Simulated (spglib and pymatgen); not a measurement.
## SnSO4: one structure

```
CELL_PARAMETERS angstrom
      8.87571     0.00000     0.00000
      0.00000     5.35789     0.00000
      0.00000     0.00000     7.17818
ATOMIC_POSITIONS crystal
  Sn 0.28591 0.75000 0.72017
  Sn 0.71409 0.25000 0.27983
  Sn 0.21409 0.25000 0.22017
  Sn 0.78591 0.75000 0.77983
  S  0.91969 0.75000 0.32415
  S  0.08031 0.25000 0.67585
  S  0.58031 0.25000 0.82415
  S  0.41969 0.75000 0.17585
  O  0.07087 0.75000 0.40037
  O  0.92913 0.25000 0.59963
  O  0.42913 0.25000 0.90037
  O  0.57087 0.75000 0.09963
  O  0.79974 0.75000 0.46963
  O  0.20026 0.25000 0.53037
  O  0.70026 0.25000 0.96963
  O  0.29974 0.75000 0.03037
  O  0.89567 0.97557 0.20654
  O  0.10433 0.02443 0.79346
  O  0.60433 0.02443 0.70654
  O  0.39567 0.97557 0.29346
  O  0.39567 0.52443 0.29346
  O  0.60433 0.47557 0.70654
  O  0.10433 0.47557 0.79346
  O  0.89567 0.52443 0.20654
```

**Question.** Compute the reciprocal basis b1, b2, b3 (a_i·b_j = 2π δ_ij).

**Answer.** rows in 1/Å:
```
0.7079  0.0000  0.0000
0.0000  1.1727  0.0000
0.0000  0.0000  0.8753
```

Zone volume 0.7267 Å⁻³.

**Question.** How many irreducible k-points remain of a Γ-centred 5×8×6 mesh, with time reversal?

**Answer.** 60 of 240.

Structure: Materials Project mp-542967, relaxed with DFT. Analysis: spglib and pymatgen, 0.01 Å.
